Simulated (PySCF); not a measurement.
Gas-phase reaction: GaH₃ + N ⇌ GaNH₂ + H

Energies from PySCF, thermal terms from the rigid-rotor harmonic-oscillator model, ideal gas at 1 bar. † marks an energy on the PBE0/def2-TZVP geometry and frequencies; other levels use their own. MP2 and CCSD(T) freeze the core. 6-31G* has spherical d functions here. Open shells (unrestricted): N (multiplicity 4), H (multiplicity 2); the rest are closed-shell singlets. B3LYP is the form with VWN-RPA correlation. Ga: all electrons, no relativistic terms. GaH₃, GaNH₂: computed as isolated molecules; such fragments, hydroxides, amides, oligomers or adducts are transient or little studied in the gas. MP2 isn't extrapolated to the basis-set limit; its ΔH°(298 K) is -261.9 kJ in def2-SVP and -299.3 kJ in def2-TZVPP. CCSD(T) isn't extrapolated to the basis-set limit; its ΔH°(298 K) is -233.9 kJ in def2-SVP and -261.6 kJ in def2-TZVPP. The harmonic model lacks anharmonicity and excited electronic states, which grow with temperature; levels with a mode under 35 cm⁻¹ are left out.

| level | ΔE electronic, kJ | ΔH°(298 K), kJ | ΔS°(298 K), J/K | ΔG°(1800 K), kJ |
|---|---|---|---|---|
| B3LYP/6-31G* | -302 | -289 | -5 | -282 |
| CCSD(T)/def2-TZVPP† | -275 | -262 | -6 | -254 |
| HF/6-31G* | -59 | -43 | -7 | -33 |
| HF/def2-TZVP† | -88 | -75 | -6 | -68 |
| M06-2X/def2-TZVP† | -327 | -314 | -6 | -307 |
| MP2/def2-SVP† | -275 | -262 | -6 | -255 |
| PBE/def2-SVP | -363 | -350 | -5 | -344 |
| PBE/def2-TZVP† | -365 | -352 | -6 | -345 |
| PBE0/def2-TZVP | -320 | -307 | -6 | -300 |
| ωB97M-V/def2-TZVP† | -316 | -303 | -6 | -295 |
ΔH° is lowest at PBE/def2-TZVP† and highest at HF/6-31G*. No reference value is set beside these.
